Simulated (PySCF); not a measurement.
Gas-phase reaction: 2 GeHCl + GeH₄ ⇌ Ge₂H₆ + GeCl₂

Energies from PySCF, thermal terms from the rigid-rotor harmonic-oscillator model, ideal gas at 1 bar. † marks an energy on the PBE0/def2-TZVP geometry and frequencies; other levels use their own. MP2 freezes the core. All species are closed-shell singlets. Ge: all electrons, no relativistic terms. GeHCl: computed as isolated molecules; such fragments, hydroxides, amides, oligomers or adducts are transient or little studied in the gas. MP2 isn't extrapolated to the basis-set limit; its ΔH°(298 K) is -213.7 kJ in def2-SVP and -224.9 kJ in def2-TZVPP. The harmonic model lacks anharmonicity and excited electronic states, which grow with temperature; levels with a mode under 35 cm⁻¹ are left out. Internal rotation in Ge₂H₆ is treated as a harmonic vibration of one conformer, which makes the entropy rough.

```json
[
 {"level": "HF/def2-TZVP†", "ΔE electronic, kJ": "-177", "ΔH°(298 K), kJ": "-167", "ΔS°(298 K), J/K": "-151", "ΔG°(1800 K), kJ": "82"},
 {"level": "MP2/def2-SVP†", "ΔE electronic, kJ": "-224", "ΔH°(298 K), kJ": "-214", "ΔS°(298 K), J/K": "-151", "ΔG°(1800 K), kJ": "35"},
 {"level": "MP2/def2-TZVPP†", "ΔE electronic, kJ": "-235", "ΔH°(298 K), kJ": "-225", "ΔS°(298 K), J/K": "-151", "ΔG°(1800 K), kJ": "24"},
 {"level": "PBE/def2-SVP", "ΔE electronic, kJ": "-215", "ΔH°(298 K), kJ": "-205", "ΔS°(298 K), J/K": "-149", "ΔG°(1800 K), kJ": "42"},
 {"level": "PBE0/def2-QZVP†", "ΔE electronic, kJ": "-218", "ΔH°(298 K), kJ": "-208", "ΔS°(298 K), J/K": "-151", "ΔG°(1800 K), kJ": "41"},
 {"level": "PBE0/def2-SVP†", "ΔE electronic, kJ": "-223", "ΔH°(298 K), kJ": "-213", "ΔS°(298 K), J/K": "-151", "ΔG°(1800 K), kJ": "36"},
 {"level": "r2SCAN/def2-TZVP†", "ΔE electronic, kJ": "-229", "ΔH°(298 K), kJ": "-219", "ΔS°(298 K), J/K": "-151", "ΔG°(1800 K), kJ": "30"},
 {"level": "LDA/def2-TZVP†", "ΔE electronic, kJ": "-252", "ΔH°(298 K), kJ": "-242", "ΔS°(298 K), J/K": "-151", "ΔG°(1800 K), kJ": "7"}
]
```
ΔH° is lowest at LDA/def2-TZVP† and highest at HF/def2-TZVP†. No reference value is set beside these.
